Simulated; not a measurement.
# Hyperfine shifts in Li2CrP2O7 from spin-polarised DFT

Wanted: contact shifts and dipolar anisotropies of 7Li, 31P and 17O in paramagnetic Li2CrP2O7 at 330 K.

Calculated with an electronic-structure code; DFT, PBEsol+U, plane-wave PAW, default files (PAW set soft_2), collinear spin, scalar-relativistic.

### 1. The structure

The structure is monoclinic, space group C2/c (No. 15). The conventional cell has a = 15.337 Å, b = 4.932 Å, c = 8.762 Å, α = 90.00°, β = 115.01°, γ = 90.00°. Nearest to Cr lie 4 O at 2.00 Å. Nearest to P lie 4 O at 1.50 to 1.64 Å. Nearest to O lie 1 P at 1.53 Å and 1 Li at 1.96 Å and 1 Cr at 2.00 Å. Nearest to O lie 1 P at 1.54 Å and 1 Li at 1.94 Å and 1 Cr at 2.00 Å. Nearest to O lie 2 P at 1.64 Å. O has 1 P at 1.50 Å and 2 Li at 1.87 to 1.92 Å nearest. Farther neighbours and most contacts between anions are not listed.

The cell is a computed entry of the Materials Project; it need not be the form that is stable at ambient conditions. The atoms were relaxed beforehand at this level of theory at fixed cell, with all moments parallel.

### 2. Saturated spin state

With all Cr moments parallel, the spin density at each nucleus is that of the fully magnetised paramagnet. A Hubbard U holds the open shell closer to the ion than the plain functional does, which changes how much spin reaches the ligands.

Contents of input.yaml:

```yaml
crystal:
  lattice:
    - [7.6685914336, -2.46583514, 0.0]
    - [7.6685914336, 2.46583514, 0.0]
    - [-3.7048808975, 0.0, 7.9399920754]
  atoms:
    - { symbol: Cr, position: [0.5, 0.5, 0.5], spin: 4.0 }
    - { symbol: Cr, position: [0.5, 0.5, 0.0], spin: 4.0 }
    - { symbol: P, position: [0.7673610112, 0.0264368771, 0.1855870327] }
    - { symbol: P, position: [0.2326389888, 0.9735631229, 0.8144129673] }
    - { symbol: P, position: [0.0264368771, 0.7673610112, 0.6855870327] }
    - { symbol: P, position: [0.9735631229, 0.2326389888, 0.3144129673] }
    - { symbol: O, position: [0.7580198073, 0.4458068358, 0.440500923] }
    - { symbol: O, position: [0.6310299882, 0.1576956013, 0.3419101679] }
    - { symbol: O, position: [0.2419801927, 0.5541931642, 0.559499077] }
    - { symbol: O, position: [0.1576956013, 0.6310299882, 0.8419101679] }
    - { symbol: O, position: [0.0290809341, 0.9709190659, 0.25] }
    - { symbol: O, position: [0.7369017527, 0.9050330566, 0.6112349916] }
    - { symbol: O, position: [0.8423043987, 0.3689700118, 0.1580898321] }
    - { symbol: O, position: [0.5541931642, 0.2419801927, 0.059499077] }
    - { symbol: O, position: [0.3689700118, 0.8423043987, 0.6580898321] }
    - { symbol: O, position: [0.9709190659, 0.0290809341, 0.75] }
    - { symbol: O, position: [0.2630982473, 0.0949669434, 0.3887650084] }
    - { symbol: O, position: [0.0949669434, 0.2630982473, 0.8887650084] }
    - { symbol: O, position: [0.9050330566, 0.7369017527, 0.1112349916] }
    - { symbol: O, position: [0.4458068358, 0.7580198073, 0.940500923] }
    - { symbol: Li, position: [0.8324520613, 0.5472601696, 0.0520503445] }
    - { symbol: Li, position: [0.1675479387, 0.4527398304, 0.9479496555] }
    - { symbol: Li, position: [0.4527398304, 0.1675479387, 0.4479496555] }
    - { symbol: Li, position: [0.5472601696, 0.8324520613, 0.5520503445] }
magnetization:
  spin_polarized: true
kpoints:
  mp_grid: { grid: [5, 5, 3] }
scf:
  lower_state_search: "off"
  occupations: { method: fermi_dirac, width: 0.02 }
hamiltonian:
  xc: pbesol
  hubbard: [{ species: Cr, l: d, u_eff: 3.7 }]
output:
  efg:
    contact_densities: true
    quadrupole_moments_barn: { Cr: -0.15, O: -0.02558, Li: -0.0401 }
  forces: false
  write_density: true
  write_potential: true
  elf: true
  volumetric_format: npy
```

The run is started by

```bash
$ dft run input.yaml --threads 8 --pin off --max-ram 16384MiB --backend cpu --events-out ev --progress --plain --runs-dir out
```

Numbers of over 12 decimals in the logs are rounded to 6 here.

Log:

```text
[a pick of lines, long numbers rounded; other set-up, energy and force rows are left out]
Functional definition: PBEsol
Crystal: 24 atoms, lattice volume = 300.282 Å³
Basis set: ecut = 420 eV, 5893 PW (Γ)
Symmetry: 4 space group operations
Magnetic group: BNS 15.85 (UNI 92), of the structure as read, at distance tolerance 6.7e-5 Å
k-points: 24 of 75
Functional: x = pbesol(κ = 0.804, μ = 0.123457), c = pbesol(β = 0.046)
SCF iter   1: F=—  HF=-18349.289024 eV  |F-HF|=—  |Δ(HF+E_count)|=         —  Δρ=7.88e-2 (↑7.88e-2 ↓4.59e-2)  dr2=4.94e1  dr2_m=2.39e0  M=8.000 μB ∫|m|=9.252 μB  β_m=0.30  ethr=3.10e-3  ⟨swp⟩=7.2  Hψ=21765  notcnv=0  defer=192
preconditioner: auto → Resta (q_TF=auto, 2.414 Å⁻¹)  ε∞=3.4  [insulator: Δε(μ)=0.429 eV  Ē_g=15.221 eV  σ=0.020 eV  W_gap=1.00  n_scr=64 (ndim 8)  ℏωp=23.5 eV  f_vac=0.032  D(μ)=0.00/eV (n_scr^D=0)  ε∞_Penn≈3.4]
SCF iter   2: F=—  HF=-18339.072311 eV  |F-HF|=—  |Δ(HF+E_count)|=    1.02e1  Δρ=3.35e-2 (↑3.35e-2 ↓2.64e-2)  dr2=1.13e1  dr2_m=4.52e-1  M=8.000 μB ∫|m|=8.791 μB  β_m=0.30  ethr=3.10e-3  ⟨swp⟩=3.7  Hψ=9973  notcnv=0  defer=948
SCF iter   3: F=—  HF=-18336.954503 eV  |F-HF|=—  |Δ(HF+E_count)|=    2.12e0  Δρ=1.76e-2 (↑1.76e-2 ↓1.46e-2)  dr2=1.78e0  dr2_m=1.37e-1  M=8.000 μB ∫|m|=8.622 μB  β_m=0.30  ethr=3.10e-3  ⟨swp⟩=4.2  Hψ=8261  notcnv=0  defer=939
SCF iter   4: F=—  HF=-18337.156361 eV  |F-HF|=—  |Δ(HF+E_count)|=   2.02e-1  Δρ=1.30e-2 (↑1.30e-2 ↓1.07e-2)  dr2=9.96e-1  dr2_m=7.30e-2  M=8.000 μB ∫|m|=8.547 μB  β_m=0.65  ethr=1.23e-3  ⟨swp⟩=3.1  Hψ=6285  notcnv=0  defer=955
SCF iter   5: F=—  HF=-18337.535017 eV  |F-HF|=—  |Δ(HF+E_count)|=   3.79e-1  Δρ=1.68e-3 (↑1.68e-3 ↓1.24e-3)  dr2=2.92e-2  dr2_m=1.87e-3  M=8.000 μB ∫|m|=8.366 μB  β_m=0.75  ethr=6.92e-4  ⟨swp⟩=3.7  Hψ=8005  notcnv=0  defer=958
SCF iter   6: F=—  HF=-18337.552732 eV  |F-HF|=—  |Δ(HF+E_count)|=   1.77e-2  Δρ=9.27e-4 (↑7.28e-4 ↓9.27e-4)  dr2=7.80e-3  dr2_m=1.67e-4  M=8.000 μB ∫|m|=8.345 μB  β_m=0.79  ethr=2.03e-5  ⟨swp⟩=3.8  Hψ=8457  notcnv=0  defer=960
SCF iter   7: F=—  HF=-18337.557449 eV  |F-HF|=—  |Δ(HF+E_count)|=   4.72e-3  Δρ=5.10e-4 (↑5.10e-4 ↓4.24e-4)  dr2=2.65e-3  dr2_m=1.45e-5  M=8.000 μB ∫|m|=8.340 μB  β_m=0.78  ethr=5.42e-6  ⟨swp⟩=2.7  Hψ=7194  notcnv=0  defer=960
SCF iter   8: F=—  HF=-18337.558978 eV  |F-HF|=—  |Δ(HF+E_count)|=   1.53e-3  Δρ=1.49e-4 (↑1.49e-4 ↓1.17e-4)  dr2=3.07e-4  dr2_m=3.24e-6  M=8.000 μB ∫|m|=8.338 μB  β_m=0.81  ethr=1.84e-6  ⟨swp⟩=2.9  Hψ=6692  notcnv=0  defer=959
SCF iter   9: F=—  HF=-18337.559403 eV  |F-HF|=—  |Δ(HF+E_count)|=   4.25e-4  Δρ=1.13e-4 (↑1.13e-4 ↓7.13e-5)  dr2=7.03e-5  dr2_m=3.62e-6  M=8.000 μB ∫|m|=8.337 μB  β_m=0.69  ethr=2.13e-7  ⟨swp⟩=2.7  Hψ=7650  notcnv=0  defer=959
SCF iter  10: F=—  HF=-18337.559805 eV  |F-HF|=—  |Δ(HF+E_count)|=   4.02e-4  Δρ=2.22e-5 (↑2.22e-5 ↓2.17e-5)  dr2=5.25e-6  dr2_m=4.15e-7  M=8.000 μB ∫|m|=8.337 μB  β_m=0.85  ethr=4.88e-8  ⟨swp⟩=2.4  Hψ=7755  notcnv=0  defer=959
SCF iter  11: F=—  HF=-18337.559821 eV  |F-HF|=—  |Δ(HF+E_count)|=   1.52e-5  Δρ=1.05e-5 (↑1.05e-5 ↓8.85e-6)  dr2=1.00e-6  dr2_m=2.73e-8  M=8.000 μB ∫|m|=8.337 μB  β_m=0.80  ethr=3.65e-9  ⟨swp⟩=3.0  Hψ=6765  notcnv=0  defer=959
SCF iter  12: F=—  HF=-18337.559821 eV  |F-HF|=—  |Δ(HF+E_count)|=   4.71e-7  Δρ=7.05e-6 (↑7.05e-6 ↓4.96e-6)  dr2=3.27e-7  dr2_m=1.43e-8  M=8.000 μB ∫|m|=8.338 μB  β_m=0.72  ethr=6.95e-10  ⟨swp⟩=2.6  Hψ=7306  notcnv=0  defer=959
iter 13 met the thresholds in force, and the SCF goes on: an eigenvalue changes by 0.22 meV, over its tolerance of 0.07 meV (output.eigenvalues, Limitations)
SCF iter  13: F=-18337.559821 eV  HF=-18337.559821 eV  |F-HF|=2.01e-8  |Δ(HF+E_count)|=   5.67e-8  Δρ=1.90e-6 (↑1.90e-6 ↓1.20e-6)  dr2=2.78e-8  dr2_m=1.42e-9  M=8.000 μB ∫|m|=8.338 μB  β_m=0.86  ethr=6.94e-11  ⟨swp⟩=15.1  Hψ=27574  notcnv=0
SCF iter  14: F=-18337.559821 eV  HF=-18337.559821 eV  |F-HF|=2.18e-9  |Δ(HF+E_count)|=   3.29e-8  Δρ=8.18e-7 (↑8.18e-7 ↓7.54e-7)  dr2=5.69e-9  dr2_m=1.04e-10  M=8.000 μB ∫|m|=8.338 μB  ethr=1.93e-11  ⟨swp⟩=2.0  Hψ=13023  notcnv=0
SCF 1 converged in 14 iterations: F = -18337.559821 eV  dr2 = 5.69e-9
SCF converged after 14 iterations
an eigenvalue changed by more than its tolerance at an iteration that met the thresholds in force, so the SCF went on 1 time: the last check found none over its tolerance
Magnetization: 8.0000 μB (76.0000 up, 68.0000 down)
Absolute magnetization: 8.3475 μB (∫|ρ↑−ρ↓|, with the PAW one-centre terms)
Per-site moments (μB) at R_I (Å): [(3.041212, 0.824665), (3.041212, 0.824665), (0.00245776, 0.618576), (0.00245776, 0.618576), (0.00245776, 0.618576), (0.00245776, 0.618576), (-0.00621247, 0.633073), (-0.00999409, 0.633421), (-0.00621247, 0.633073), (-0.00999409, 0.633421), (0.00756246, 0.674809), (-0.00171271, 0.618576), (-0.00999409, 0.633421), (-0.00621247, 0.633073), (-0.00999409, 0.633421), (0.00756246, 0.674809), (-0.00171271, 0.618576), (-0.00171271, 0.618576), (-0.00171271, 0.618576), (-0.00621247, 0.633073), (0.000206187, 0.773259), (0.000206187, 0.773259), (0.000206187, 0.773259), (0.000206187, 0.773259)]
Free energy (F): -18337.559821 eV
Fermi energy:    5.705412 eV
--- PAW observables at the nuclei: V_zz in 10²¹ V/m², potentials from the cell's mean, atoms counted from 1 ---
[...]
atom   6  P  V_zz =    +5.629146   η = 0.4845   by run symmetry: allowed
            electrostatic potential = -1487.457291 V   contact ρ = 15949.914536 e/Å³   contact ρ_s (e/Å³): all electrons +0.210872, valence +0.206375
  atom   7  O  V_zz =    +9.286633   η = 0.3907   by run symmetry: allowed   C_q = -5.7440 MHz
            electrostatic potential = -618.553832 V   contact ρ = 2141.767007 e/Å³   contact ρ_s (e/Å³): all electrons -0.231909, valence -0.235476
  atom   8  O  V_zz =    +8.767825   η = 0.4668   by run symmetry: allowed   C_q = -5.4231 MHz
            electrostatic potential = -618.550185 V   contact ρ = 2141.930455 e/Å³   contact ρ_s (e/Å³): all electrons -0.183533, valence -0.197784
  atom   9  O  V_zz =    +9.286633   η = 0.3907   by run symmetry: allowed   C_q = -5.7440 MHz
            electrostatic potential = -618.553832 V   contact ρ = 2141.767007 e/Å³   contact ρ_s (e/Å³): all electrons -0.231909, valence -0.235476
  atom  10  O  V_zz =    +8.767825   η = 0.4668   by run symmetry: allowed   C_q = -5.4231 MHz
            electrostatic potential = -618.550185 V   contact ρ = 2141.930455 e/Å³   contact ρ_s (e/Å³): all electrons -0.183533, valence -0.197784
  atom  11  O  V_zz =   +11.681563   η = 0.6633   by run symmetry: allowed   C_q = -7.2253 MHz
            electrostatic potential = -617.389233 V   contact ρ = 2142.439647 e/Å³   contact ρ_s (e/Å³): all electrons +0.199647, valence +0.208618
  atom  12  O  V_zz =    +8.306258   η = 0.1951   by run symmetry: allowed   C_q = -5.1376 MHz
            electrostatic potential = -619.060475 V   contact ρ = 2142.292228 e/Å³   contact ρ_s (e/Å³): all electrons +0.005681, valence +0.001679
  atom  13  O  V_zz =    +8.767825   η = 0.4668   by run symmetry: allowed   C_q = -5.4231 MHz
            electrostatic potential = -618.550185 V   contact ρ = 2141.930455 e/Å³   contact ρ_s (e/Å³): all electrons -0.183533, valence -0.197784
  atom  14  O  V_zz =    +9.286633   η = 0.3907   by run symmetry: allowed   C_q = -5.7440 MHz
            electrostatic potential = -618.553832 V   contact ρ = 2141.767007 e/Å³   contact ρ_s (e/Å³): all electrons -0.231909, valence -0.235476
  atom  15  O  V_zz =    +8.767825   η = 0.4668   by run symmetry: allowed   C_q = -5.4231 MHz
            electrostatic potential = -618.550185 V   contact ρ = 2141.930455 e/Å³   contact ρ_s (e/Å³): all electrons -0.183533, valence -0.197784
  atom  16  O  V_zz =   +11.681563   η = 0.6633   by run symmetry: allowed   C_q = -7.2253 MHz
            electrostatic potential = -617.389233 V   contact ρ = 2142.439647 e/Å³   contact ρ_s (e/Å³): all electrons +0.199647, valence +0.208618
  atom  17  O  V_zz =    +8.306258   η = 0.1951   by run symmetry: allowed   C_q = -5.1376 MHz
            electrostatic potential = -619.060475 V   contact ρ = 2142.292228 e/Å³   contact ρ_s (e/Å³): all electrons +0.005681, valence +0.001679
  atom  18  O  V_zz =    +8.306258   η = 0.1951   by run symmetry: allowed   C_q = -5.1376 MHz
            electrostatic potential = -619.060475 V   contact ρ = 2142.292228 e/Å³   contact ρ_s (e/Å³): all electrons +0.005681, valence +0.001679
  atom  19  O  V_zz =    +8.306258   η = 0.1951   by run symmetry: allowed   C_q = -5.1376 MHz
            electrostatic potential = -619.060475 V   contact ρ = 2142.292228 e/Å³   contact ρ_s (e/Å³): all electrons +0.005681, valence +0.001679
  atom  20  O  V_zz =    +9.286633   η = 0.3907   by run symmetry: allowed   C_q = -5.7440 MHz
            electrostatic potential = -618.553832 V   contact ρ = 2141.767007 e/Å³   contact ρ_s (e/Å³): all electrons -0.231909, valence -0.235476
  atom  21  Li V_zz =    +0.069902   η = 0.9763   by run symmetry: allowed   C_q = -0.0678 MHz
            electrostatic potential = -167.608734 V   contact ρ = 93.065530 e/Å³   contact ρ_s (e/Å³): all electrons +0.002550, valence +0.002511
  atom  22  Li V_zz =    +0.069902   η = 0.9763   by run symmetry: allowed   C_q = -0.0678 MHz
            electrostatic potential = -167.608734 V   contact ρ = 93.065530 e/Å³   contact ρ_s (e/Å³): all electrons +0.002550, valence +0.002511
  atom  23  Li V_zz =    +0.069902   η = 0.9763   by run symmetry: allowed   C_q = -0.0678 MHz
            electrostatic potential = -167.608734 V   contact ρ = 93.065530 e/Å³   contact ρ_s (e/Å³): all electrons +0.002550, valence +0.002511
  atom  24  Li V_zz =    +0.069902   η = 0.9763   by run symmetry: allowed   C_q = -0.0678 MHz
            electrostatic potential = -167.608734 V   contact ρ = 93.065530 e/Å³   contact ρ_s (e/Å³): all electrons +0.002550, valence +0.002511
--- Band table (eV; the first three rows and the last of 48) ---
  k-point 0 ↑: bands = ["-67.0962", "-67.0962", "-38.7356", "-38.7355", "-38.7081", "-38.7075", "-38.5921", "-38.5920", "-38.5641", "-38.5639", "-38.3721", "-38.3717", "-18.0595", "-17.9671", "-16.6938", "-16.6579", "-15.4681", "-15.3446", "-15.0027", "-14.7066", "-14.6763", "-14.6539", "-14.6032", "-14.5339", "-14.5287", "-14.4709", "-6.2550", "-6.2275", "-4.8861", "-3.6079", "-3.4125", "-3.3114", "-3.0734", "-2.702 [...]
  k-point 1 ↑: bands = ["-67.0962", "-67.0962", "-38.7356", "-38.7355", "-38.7080", "-38.7077", "-38.5921", "-38.5920", "-38.5641", "-38.5640", "-38.3720", "-38.3718", "-18.0371", "-17.9909", "-16.6852", "-16.6673", "-15.4469", "-15.3897", "-14.9122", "-14.7625", "-14.6842", "-14.6429", "-14.5995", "-14.5667", "-14.5022", "-14.4812", "-6.2484", "-6.2347", "-4.6811", "-4.1457", "-3.3519", "-3.2145", "-2.7920", "-2.602 [...]
  k-point 2 ↑: bands = ["-67.0962", "-67.0962", "-38.7357", "-38.7355", "-38.7081", "-38.7075", "-38.5921", "-38.5905", "-38.5654", "-38.5640", "-38.3721", "-38.3718", "-18.0442", "-17.9732", "-16.6848", "-16.6482", "-15.4671", "-15.3556", "-14.9885", "-14.7034", "-14.6897", "-14.6460", "-14.5991", "-14.5752", "-14.5459", "-14.4748", "-6.3218", "-6.1690", "-4.8120", "-3.7061", "-3.4146", "-3.3103", "-3.0900", "-2.631 [...]
  k-point 23 ↓: bands = ["-63.3854", "-63.3854", "-38.5905", "-38.5904", "-38.5660", "-38.5660", "-35.3079", "-35.3078", "-35.2730", "-35.2726", "-34.2491", "-34.2489", "-18.0013", "-17.9734", "-16.6765", "-16.6350", "-15.4140", "-15.3778", "-14.8665", "-14.7536", "-14.6692", "-14.6413", "-14.5913", "-14.5606", "-14.5065", "-14.5041", "-6.2427", "-6.1968", "-4.4612", "-4.0282", "-3.2711", "-3.1118", "-2.6188", "-2.54 [...]
Occupation matrices written to <dir>
```

Elapsed: 24 s, on 8 threads of Intel Xeon at 2.60GHz (Ice Lake), shared host; peak memory 2.6 GiB; 2.7 min of CPU time.

The cell holds 8.00 μB on 2 Cr, so S = 2.00. The contact field is B = (2μ₀/3) μB ρ_s, 7.769 T for 1 e/Å³, and A_iso = γB/(2πS) sums over all ions. The valence part leaves out the polarisation of the shells that the files keep in the core (H has none; for Li and Na most or all inner electrons count as valence):

```tsv
site	atom	atoms in cell	links to Cr	field (T)	valence part (T)	A_iso (MHz)
Li	21	4	1 Cr through links of 92° (2)	0.0198	0.0195	0.164
P	3	4	2 Cr through links of 123° (1) and 135° (1)	1.64	1.60	14.1
O(1)	7	4	bonded to 1 Cr at 2.00 Å	-1.80	-1.83	5.20
O(2)	8	4	bonded to 1 Cr at 2.00 Å	-1.43	-1.54	4.12
O(3)	11	2	nearest Cr at 3.19 Å	1.55	1.62	-4.48
O(4)	12	4	no Cr within 3.2 Å	0.0441	0.0130	-0.127
```

Spin density in the ac plane of the conventional cell at fractional y = 0.130, with atoms of P and O and Li within 0.2 Å of it.

Ten even steps from '0' (-0.59 × 1e-1 e/Å³) to '9' (9.19 × 1e-1 e/Å³), each cell a mean:
```
0000000000000000001138410000000000000000000
0000000000000000000123200000000000000000000
0000000000000000000011100000000000000000000
0000000000000000000000000000000000000000000
0000000000000000000000000000000000000000000
0000000000000000000000000000000000000000000
0000000000000000000000000000000000000000000
0000000000000000000000000000000000000000000
0000000000000000000000100000000000000000000
0000000000000000000001210000000000000000000
0000000000000000000014411000000000000000000
0000000000000000000139731000000000000000000
0000000000000000001269621000000000000000000
0000000000000000001244210000000000000000000
0000000000000000001121100000000000000000000
0000000000000000000111000000000000000000000
0000000000000000000000000000000000000000000
0000000000000000000000000000000000000000000
0000000000000000000000000000000000000000000
0000000000000000000000000000000000000000000
0000000000000000000001111000000000000000000
0000000000000000000012321000000000000000000
0000000000000000000125631000000000000000000
0000000000000000001249821000000000000000000
```
Columns run along a (15.3 Å), rows up along c (8.8 Å), edges of the conventional cell, whose origin can differ from the input's. Atoms in or near the plane, at fractional coordinates: P at (0.90, 0.19), P at (0.10, 0.31), O at (0.40, 0.56), O at (0.60, 0.94), Li at (0.31, 0.95), Li at (0.69, 0.55).

[end of part 1 of 2]

[Logs are printed without paths, hosts, clocks, repeated set-up lines and the standing remarks that a program may print on its own settings, such as how far it seeks lower states.]

[Hosts, paths, dates, database ids (printed as entryN), source tags and the programs' standing remarks are cut or masked in the printed files.]
